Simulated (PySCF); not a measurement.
H4Si2, SMILES [SiH2]=[SiH2] (connectivity only; charge and spin as stated), charge -1, multiplicity 2.

Geometry optimised at PBE-D3(BJ)/def2-TZVPD. The multiplicity is an assumed one; other spin states were not compared.

Level of theory: ωB97X/def2-TZVPD (PySCF).

Isolated molecule, no solvent.

Computed frontier levels, dipole moment and polarisability:
```json
{
  "α spin, highest occupied and lowest empty level": "-2.12 and 5.31 eV",
  "β spin, highest occupied and lowest empty level": "-2.84 and 3.88 eV",
  "dipole_moment_about_the_centre_of_nuclear_charge": "0.00 D",
  "mean_static_polarisability": "119.8 bohr³ (17.76 Å³)",
  "polarisability_principal_values": "85.0, 93.6, 180.8 bohr³",
  "⟨S²⟩": "0.776 (pure state 0.75)"
}
```
